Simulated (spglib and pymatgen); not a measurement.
Space group Ama2 (No. 40); a = 5.3733 Å, b = 7.6408 Å, c = 7.6099 Å, α = β = γ = 90.00°

```tsv
atom	site	symmetry	x	y	z
Nb	4b	m..	0.7500	0.1273	0.3802
Nb	4a	..2	0.0000	0.0000	0.9913
Nb	4b	m..	0.2500	0.1176	0.6283
Sn	4b	m..	0.2500	0.2477	0.2501
H	4b	m..	0.7500	0.1267	0.1251
```

### Question
List the strongest reflections for Fe Kα radiation (λ = 1.93735 Å).

### Answer
Simulated powder pattern, Fe Kα, λ = 1.93735 Å (kinematic, ideal powder, no thermal factors, no anomalous dispersion; the 30 strongest lines at most, above 1 %, up to 2θ = 90°):

```
2θ (°)  I/Imax (%)    hkl
------  ----------  -----
29.49          5.8  (111)
29.50          1.3  (002)
42.12           87  (022)
42.27           44  (200)
47.29           48  (031)
47.41           98  (122)
47.45           49  (013)
47.51          100  (211)
52.17          100  (131)
52.31           45  (220)
52.32           95  (113)
52.38           46  (202)
61.20          1.4  (222)
76.96          9.4  (240)
77.20          9.1  (204)
80.56           12  (051)
80.85           20  (233)
80.93           11  (015)
80.98           22  (322)
84.32           23  (151)
84.49           26  (242)
84.65           26  (331)
84.67           26  (224)
84.68           24  (115)
84.77           25  (313)
```

Structure: Materials Project mp-1220590, relaxed with DFT. By spglib and pymatgen, symprec 0.01 Å.
